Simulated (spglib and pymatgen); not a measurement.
Nd2InAu2 in P4/mbm

Space group P4/mbm (No. 127); a = b = 8.043 Å, c = 3.920 Å, α = β = γ = 90.00°

| atom | site | symmetry | x | y | z |
|---|---|---|---|---|---|
| Nd | 4h | m.2m | 0.1735 | 0.3265 | 0.5000 |
| In | 2a | 4/m.. | 0.0000 | 0.0000 | 0.0000 |
| Au | 4g | m.2m | 0.3733 | 0.1267 | 0.0000 |

Q: Do the factor-group analysis of the Γ-point phonons.

A: Point group 4/mmm, 10 atoms in the primitive cell, 30 modes. Γ = 2A1g + 2A2g + 2B1g + 2B2g + 2Eg + A1u + 3A2u + 2B1u + 6Eu. Acoustic: A2u + Eu. IR active: 2A2u + 5Eu. Raman active: 2A1g + 2B1g + 2B2g + 2Eg. Silent: 2A2g + A1u + 2B1u. (Labels as in phonopy's character tables, standard setting.)

The structure is the DFT-relaxed one (GGA, GGA+U or r2SCAN) of Materials Project entry mp-1205853. Worked out with spglib and pymatgen to 0.01 Å.
